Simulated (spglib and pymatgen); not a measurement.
Space group Fm-3m (No. 225); a = 8.100 Å, b = 8.100 Å, c = 8.100 Å, α = 90.00°, β = 90.00°, γ = 90.00°

| atom | site | symmetry | x | y | z |
|---|---|---|---|---|---|
| K | 8c | -43m | 0.2500 | 0.2500 | 0.2500 |
| Li | 4b | m-3m | 0.5000 | 0.5000 | 0.5000 |
| Cu | 4a | m-3m | 0.0000 | 0.0000 | 0.0000 |
| F | 24e | 4m.m | 0.0000 | 0.0000 | 0.2395 |

Problem. Which reflections appear in the electron diffraction pattern down [001]?

Solution. one of each Friedel pair, out to 0.78 1/Å (kinematic intensities, thin crystal, no double diffraction; above 0.5 % of the strongest):

| hkl | g (1/Å) | d (Å) | I (%) |
|---|---|---|---|
| 220 | 0.349 | 2.864 | 30 |
| 2 -2 0 | 0.349 | 2.864 | 30 |
| 400 | 0.494 | 2.025 | 100 |
| 040 | 0.494 | 2.025 | 100 |
| 440 | 0.698 | 1.432 | 52 |
| 4 -4 0 | 0.698 | 1.432 | 52 |
| 620 | 0.781 | 1.281 | 5.7 |
| 6 -2 0 | 0.781 | 1.281 | 5.7 |
| 260 | 0.781 | 1.281 | 5.7 |
| 2 -6 0 | 0.781 | 1.281 | 5.7 |

The structure is the DFT-relaxed one (GGA, GGA+U or r2SCAN) of Materials Project entry mp-1207213. (spglib and pymatgen; tolerance 0.01 Å.)
